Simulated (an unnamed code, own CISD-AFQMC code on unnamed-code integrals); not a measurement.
H4BSi, SMILES `[BH-][SiH3]` (excited singlet) (charge -1, multiplicity 1). This singlet is an excited state, 0.26 eV above the relaxed triplet at the level frozen-core CCSD(T)/aug-cc-pVTZ // PBE0-D3(BJ)/def2-TZVPD (unnamed code).

Cartesian coordinates (Å):
```xyz
6

B      1.4551     0.5723    -0.4143
Si    -0.4320     0.0491     0.0831
H      2.2371    -0.2542     0.0537
H     -0.9452    -0.8182     1.2451
H     -1.4161     1.1910     0.1552
H     -0.8989    -0.7399    -1.1228
```
Charge -1, spin multiplicity 1.

Frozen-core correlation energies in aug-cc-pVDZ at a geometry from PBE0-D3(BJ)/def2-TZVPD, on an HF energy of -315.82651 Ha (<S^2> = 0.00, restricted and unstable towards unrestricted orbitals). Wave-function levels are from the unnamed code, the walk from an own CISD-AFQMC code on the unnamed code integrals (time step 0.005/Ha, trial state from CCSD amplitudes, largest double 0.07).

```json
[
 {"level": "MP2", "correlation energy (mHa)": "-210.4"},
 {"level": "CCSD", "correlation energy (mHa)": "-256.8"},
 {"level": "CCSD(T)", "correlation energy (mHa)": "-265.8"}
]
```

Task: What correlation energy does phaseless AFQMC give, and where does it lie among these levels?

Result: -267.7 ± 0.2 mHa (one standard error). AFQMC minus each level: MP2 -57.3 mHa, CCSD -10.9 mHa, CCSD(T) -1.9 mHa.
